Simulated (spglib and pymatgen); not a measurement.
Space group P6/mmm (No. 191); a = b = 8.9324 Å, c = 4.0361 Å, α = β = 90.00°, γ = 120.00°

```tsv
atom	site	symmetry	x	y	z
Ho	2d	-6m2	0.3333	0.6667	0.5000
Ho	1a	6/mmm	0.0000	0.0000	0.0000
Al	3f	mmm	0.0000	0.5000	0.0000
Al	6k	m2m	0.2973	0.2973	0.5000
Ni	6l	mm2	0.1810	0.3620	0.0000
```

**Question.** Expand the sites to the full conventional cell.

**Answer.** 18 atoms, in fractional coordinates:

| atom | x | y | z |
|---|---|---|---|
| Ho | 0.3333 | 0.6667 | 0.5000 |
| Ho | 0.6667 | 0.3333 | 0.5000 |
| Ho | 0.0000 | 0.0000 | 0.0000 |
| Al | 0.0000 | 0.5000 | 0.0000 |
| Al | 0.5000 | 0.0000 | 0.0000 |
| Al | 0.5000 | 0.5000 | 0.0000 |
| Al | 0.0000 | 0.2973 | 0.5000 |
| Al | 0.0000 | 0.7027 | 0.5000 |
| Al | 0.2973 | 0.0000 | 0.5000 |
| Al | 0.2973 | 0.2973 | 0.5000 |
| Al | 0.7027 | 0.0000 | 0.5000 |
| Al | 0.7027 | 0.7027 | 0.5000 |
| Ni | 0.1810 | 0.3620 | 0.0000 |
| Ni | 0.1810 | 0.8190 | 0.0000 |
| Ni | 0.3620 | 0.1810 | 0.0000 |
| Ni | 0.6380 | 0.8190 | 0.0000 |
| Ni | 0.8190 | 0.1810 | 0.0000 |
| Ni | 0.8190 | 0.6380 | 0.0000 |

Structure: Materials Project mp-1212127, relaxed with DFT. (spglib and pymatgen; tolerance 0.01 Å.)
